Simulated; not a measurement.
Spectroscopic constants of LiAl+, multiplicity 2 (lowest of 2S+1 = 2, 4 at CCSD(T)/def2-TZVPP on PBE0 minima; our sources give no spin for the ground state, which may be another).

Constants: fifth-degree fit in 1/R to seven points, most abundant isotopes. Runs in def2 and cc sets follow the lowest solution found near the PBE0 minimum.

Run with an electronic-structure code (Gaussian orbitals). Values without a source in brackets are computed.

```
level                                          r_e (Å)  ω_e (cm⁻¹)  α_e (cm⁻¹)  B_e (cm⁻¹)
---------------------------------------------  -------  ----------  ----------  ----------
SVWN5/def2-TZVPP                                 3.051         208      0.0059       0.325
PBE/def2-TZVPP                                   3.068         207      0.0058       0.322
r2SCAN/def2-TZVPP                                3.061         219      0.0051       0.323
B97M-V/def2-TZVPP                                3.036         216      0.0058       0.329
B3LYP/def2-TZVPP                                 3.043         213      0.0060       0.327
PBE0/def2-TZVPP                                  3.033         221      0.0055       0.329
BHLYP/def2-TZVPP                                 2.999         230      0.0057       0.337
CAM-B3LYP/def2-TZVPP                             2.991         231      0.0057       0.339
wB97X-V/def2-TZVPP                               2.984         240      0.0055       0.340
wB97M-V/def2-TZVPP                               3.029         220      0.0051       0.330
B2PLYP/def2-TZVPP                                3.028         223      0.0055       0.330
CCSD/aug-cc-pV(T+d)Z                             3.032         238      0.0043       0.329
CCSD/def2-TZVPP                                  3.037         227      0.0048       0.328
CCSD/aug-cc-pV(Q+d)Z                             3.027         238      0.0043       0.330
CCSD/def2-QZVPP                                  3.011         240      0.0044       0.334
CCSD(T)/aug-cc-pV(T+d)Z                          3.031         239      0.0043       0.329
CCSD(T)/def2-TZVPP                               3.036         227      0.0048       0.328
CCSD(T)/aug-cc-pV(Q+d)Z                          3.026         239      0.0043       0.331
CCSD(T)/def2-QZVPP                               3.009         240      0.0044       0.334
CCSD(T)/CBS(aug-cc-pV(T+d)Z, aug-cc-pV(Q+d)Z)    3.023         239      0.0044       0.331
```

Correlated levels freeze the inner cores; with def2 sets outer-core shells near the valence are correlated too. CBS(a, b) extrapolates the correlation energy as X⁻³ and adds the Hartree–Fock energy of set b.

The program is a code for electronic structure.
